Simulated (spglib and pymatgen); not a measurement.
EuSnF₇: a form to analyse

EuSnF$_{7}$: monoclinic, a = 6.1043 Å, b = 5.7222 Å, c = 8.2359 Å, α = 90.00°, β = 102.69°, γ = 90.00°.

### Question
Compute d for (0 -1 2) and (0 3 -1) and their interplanar angle.

### Answer
d(0 -1 2) = 3.288 Å, d(0 3 -1) = 1.856 Å, angle between normals 138.4°; both lie in the zone [-1 0 0].

### Question
Compute d for (-1 3 -2) and (-2 2 1) and their interplanar angle.

### Answer
d(-1 3 -2) = 1.615 Å, d(-2 2 1) = 2.076 Å, angle between normals 41.8°; both lie in the zone [754].

### Question
Compute d for (2 -1 -1) and (-2 3 2) and their interplanar angle.

### Answer
d(2 -1 -1) = 2.668 Å, d(-2 3 2) = 1.556 Å, angle between normals 149.7°; both lie in the zone [1 -2 4].

The structure is the DFT-relaxed one (GGA, GGA+U or r2SCAN) of Materials Project entry mp-22499. Worked out with spglib and pymatgen to 0.01 Å.
